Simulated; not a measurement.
# Short convergence ladders for MgF2 (P2, 6 atoms in the cell)

```yaml
crystal:
  lattice:
    - [4.66720, 0.00000, 0.00000]
    - [0.00000, 4.75863, 0.00000]
    - [0.00000, 0.00000, 3.10779]
  atoms:
    - { symbol: Mg, position: [0.50000, 0.50000, 0.51609] }
    - { symbol: Mg, position: [0.00000, 0.00000, 0.00000] }
    - { symbol: F, position: [0.78583, 0.17982, 0.50000] }
    - { symbol: F, position: [0.21417, 0.82018, 0.50000] }
    - { symbol: F, position: [0.28583, 0.32018, 0.00000] }
    - { symbol: F, position: [0.71417, 0.67982, 0.00000] }
```

Base method: PBEsol, default PAW files made with PBE (plane waves).

Base settings: basis.ecutwfc = 420 eV; kpoints.mp_grid.grid = 4 4 7; hamiltonian.xc = pbesol; hamiltonian.pseudopotentials = {kind: paw} (the program's default PAW files); scf.occupations.method = fermi_dirac; scf.occupations.width = 0.05 eV.

The count of work is k-points × plane waves × bands × iterations; it is no time. Core times come from one kind of shared machine, to one figure; runs under 30 s give none.

**The cutoff for other potential files**

Level: DFT, PBEsol, plane waves, harder PAW files (source: dft) made with PBE.

In this ladder: hamiltonian.pseudopotentials = {kind: paw, source: dft}.

The second cell is the first with its lattice scaled by 0.98.

The mesh stays at the base's, so the ladder's end is converged at best in this setting alone.

The first pressure column holds the program's estimate of the finite-basis (Pulay) stress, which hides part of the cutoff error; the other is without it.

Only quantities that move along the ladder and can be compared are tabulated.

```tsv
basis.ecutwfc	free energy less the last step's (meV/atom)	energy of the compressed cell less the first (meV/atom)	pressure (GPa)	pressure without the Pulay estimate (GPa)	largest difference of a force vector from the last step's (eV/Å)	count of work / last	core time / last (rough)
470 eV	2176.03	-6.68	-3.53	-120.10	0.081	0.11	–
580 eV	537.77	-8.10	-4.68	-42.59	0.030	0.14	–
735 eV	60.32	-7.59	-4.42	-10.81	0.006	0.21	–
890 eV	4.07	-7.61	-4.46	-5.12	0.000	0.28	–
1050 eV	0.28	-7.63	-4.46	-4.48	0.000	0.35	0.4
1260 eV	0.19	-7.64	-4.47	-4.47	0.000	0.47	0.5
1575 eV	0.10	-7.64	-4.47	-4.47	0.000	0.65	0.7
2100 eV	0.00	-7.64	-4.47	-4.47	0.000	1.0	1
```

Coarsest basis.ecutwfc that holds the forces within 0.02 eV/Å of the last step, with all finer ones: 735 eV, at 0.21 of the last step's count of work; the step before is off by 0.030 eV/Å.

Coarsest basis.ecutwfc that holds the pressure within 0.5 GPa of the last step, with all finer ones: 580 eV, at 0.14 of the last step's count of work; the step before is off by 0.94 GPa.

Coarsest basis.ecutwfc that holds the energy of the compressed cell less the first within 0.5 meV/atom of the last step, with all finer ones: 580 eV, at 0.14 of the last step's count of work; the step before is off by 0.96 meV/atom.

The energy difference between the two cells stays within 1 meV/atom of the last step's from 470 eV on, the total only from 1050 eV on: much of the error is common to both cells and cancels.

At the lowest cutoff the pressure without the Pulay estimate lies 116 GPa under the last step's, the usual sign of Pulay stress in an incomplete plane-wave basis.

**The density cutoff**

The second cell is the first with its lattice scaled by 0.98.

The mesh stays at the base's, so the ladder's end is converged at best in this setting alone.

Only quantities that move along the ladder and can be compared are tabulated.

```tsv
basis.ecutrho_ratio	free energy less the last step's (meV/atom)	energy of the compressed cell less the first (meV/atom)	pressure (GPa)	largest difference of a force vector from the last step's (eV/Å)
2	-2.87	-7.97	-3.77	0.009
3	0.14	-7.66	-4.50	0.000
4	0.00	-7.66	-4.48	0.000
5	0.00	-7.66	-4.48	0.000
6	0.00	-7.66	-4.48	0.000
8	0.00	-7.66	-4.48	0.000
10	0.00	-7.66	-4.48	0.000
12	0.00	-7.66	-4.48	0.000
16	0.00	-7.66	-4.48	0.000
```

Coarsest basis.ecutrho_ratio that holds the free energy within 2 meV/atom of the last step, with all finer ones: 3; the step before is off by 2.9 meV/atom.

Coarsest basis.ecutrho_ratio that holds the pressure within 0.05 GPa of the last step, with all finer ones: 3; the step before is off by 0.70 GPa.

Coarsest basis.ecutrho_ratio that holds the energy of the compressed cell less the first within 0.2 meV/atom of the last step, with all finer ones: 3; the step before is off by 0.31 meV/atom.

The energy difference between the two cells stays within 1 meV/atom of the last step's from 2 on, the total only from 3 on: much of the error is common to both cells and cancels.

**The relaxed cell against the cutoff**

On MgF₂ (Pnnm, 6 atoms in the cell): atoms on their sites.

In this ladder: relax = cell and atoms.

The mesh stays at the base's, so the ladder's end is converged at best in this setting alone.

Only quantities that move along the ladder and can be compared are tabulated.

```csv
basis.ecutwfc,relaxed volume (Å³/atom),relaxation steps,core time / last (rough)
210 eV,10.597,67,1
250 eV,10.649,67,2
295 eV,10.921,42,2
355 eV,10.999,17,0.8
420 eV,10.987,8,–
505 eV,10.983,6,0.5
630 eV,10.983,6,0.6
840 eV,10.983,6,1
```

Coarsest basis.ecutwfc that holds the relaxed volume within 0.011 Å³/atom of the last step, with all finer ones: 420 eV; the step before is off by 0.016 Å³/atom.

At the lowest cutoff the cell relaxes to a volume 3.5 % smaller than at the highest. The program relaxes on a stress corrected for the finite basis.

On the base run: the starting cell comes from a database of computed structures (which also holds hypothetical and non-ambient phases and stackings), without a prior relaxation at this level. Its lattice was rescaled by up to half a per cent. One atom was moved a little off its site on purpose.

Keys are those of the program.
